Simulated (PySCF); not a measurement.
C4H8Si, SMILES C=C[SiH2]C=C.

Geometry: B3LYP-D3(BJ)/def2-SVP. Other conformers were not sampled.

Method: TDA-PBE/def2-SVPD in PySCF 2.14.0.

Vertical excitations. Gas-phase values at a fixed geometry. State labels are in the subgroup C2.

```json
[
 {"state": "S1", "symmetry": "B", "energy (eV)": "5.34", "λ (nm)": "232", "f": "0.045", "main pairs": "HOMO→LUMO 61 %, HOMO−1→LUMO+1 38 %"},
 {"state": "S2", "symmetry": "A", "energy (eV)": "5.38", "λ (nm)": "230", "f": "0.000", "main pairs": "HOMO−1→LUMO 61 %, HOMO→LUMO+1 37 %"},
 {"state": "S3", "symmetry": "B", "energy (eV)": "5.97", "λ (nm)": "208", "f": "0.047", "main pairs": "HOMO−2→LUMO 90 %"},
 {"state": "S4", "symmetry": "A", "energy (eV)": "6.10", "λ (nm)": "203", "f": "0.004", "main pairs": "HOMO−3→LUMO 59 %, HOMO→LUMO+1 19 %, HOMO−2→LUMO+1 13 %"},
 {"state": "S5", "symmetry": "B", "energy (eV)": "6.47", "λ (nm)": "192", "f": "0.070", "main pairs": "HOMO−4→LUMO 88 %"},
 {"state": "S6", "symmetry": "A", "energy (eV)": "6.54", "λ (nm)": "190", "f": "0.005", "main pairs": "HOMO−2→LUMO+1 74 %, HOMO−3→LUMO 21 %"},
 {"state": "S7", "symmetry": "B", "energy (eV)": "6.72", "λ (nm)": "184", "f": "0.236", "main pairs": "HOMO−3→LUMO+1 64 %, HOMO−1→LUMO+1 17 %"},
 {"state": "S8", "symmetry": "A", "energy (eV)": "6.92", "λ (nm)": "179", "f": "0.021", "main pairs": "HOMO−4→LUMO+1 60 %, HOMO→LUMO+3 19 %"},
 {"state": "S9", "symmetry": "B", "energy (eV)": "6.98", "λ (nm)": "178", "f": "0.027", "main pairs": "HOMO→LUMO+2 99 %"},
 {"state": "S10", "symmetry": "A", "energy (eV)": "7.07", "λ (nm)": "175", "f": "0.001", "main pairs": "HOMO→LUMO+3 76 %, HOMO−4→LUMO+1 22 %"},
 {"state": "T1", "symmetry": "B", "energy (eV)": "4.23", "λ (nm)": "293", "f": "0", "main pairs": "HOMO→LUMO 77 %, HOMO−1→LUMO+1 18 %"},
 {"state": "T2", "symmetry": "A", "energy (eV)": "4.29", "λ (nm)": "289", "f": "0", "main pairs": "HOMO−1→LUMO 63 %, HOMO→LUMO+1 32 %"},
 {"state": "T3", "symmetry": "A", "energy (eV)": "5.22", "λ (nm)": "238", "f": "0", "main pairs": "HOMO→LUMO+1 62 %, HOMO−1→LUMO 34 %"},
 {"state": "T4", "symmetry": "B", "energy (eV)": "5.32", "λ (nm)": "233", "f": "0", "main pairs": "HOMO−1→LUMO+1 56 %, HOMO−2→LUMO 23 %, HOMO→LUMO 20 %"}
]
```
Triplets are in the Tamm–Dancoff approximation.
